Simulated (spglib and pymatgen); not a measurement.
# Cr8O21 in P-1

```cif
data_Cr8O21
_chemical_formula_sum 'Cr8 O21'
_space_group_name_H-M_alt 'P-1'
_space_group_IT_number 2
_space_group_name_Hall '-P 1'
_cell_length_a 5.52256
_cell_length_b 6.68618
_cell_length_c 12.25836
_cell_angle_alpha 74.934
_cell_angle_beta 89.642
_cell_angle_gamma 78.124
loop_
_atom_site_label
_atom_site_type_symbol
_atom_site_symmetry_multiplicity
_atom_site_Wyckoff_symbol
_atom_site_fract_x
_atom_site_fract_y
_atom_site_fract_z
_atom_site_occupancy
Cr1 Cr 2 i 0.70690 0.66550 0.10500 1
Cr2 Cr 2 i 0.34770 0.12710 0.25400 1
Cr3 Cr 2 i 0.84820 0.14390 0.06840 1
Cr4 Cr 2 i 0.27050 0.73580 0.47340 1
O1 O 2 i 0.61760 0.04300 0.60590 1
O2 O 2 i 0.81830 0.21660 0.40970 1
O3 O 2 i 0.26980 0.36890 0.25580 1
O4 O 2 i 0.08820 0.16040 0.94260 1
O5 O 2 i 0.30380 0.38450 0.76120 1
O6 O 2 i 0.42460 0.78740 0.04770 1
O7 O 2 i 0.61470 0.08860 0.19020 1
O8 O 2 i 0.03780 0.71160 0.40610 1
O9 O 2 i 0.80250 0.44560 0.06280 1
O10 O 2 i 0.13090 0.06850 0.18210 1
O11 O 1 h 0.50000 0.50000 0.50000 1
```

Task: How many optical modes are there at Γ, of which symmetry, and which show in IR and Raman spectra?

Result: Point group -1, 29 atoms in the primitive cell, 87 modes. Γ = 42Ag + 45Au. Acoustic: 3Au. IR active: 42Au. Raman active: 42Ag. Silent: none. (Labels as in phonopy's character tables, standard setting.)

Coordinates from mp-558855 of the Materials Project (computed, not measured). Worked out with spglib and pymatgen to 0.01 Å.
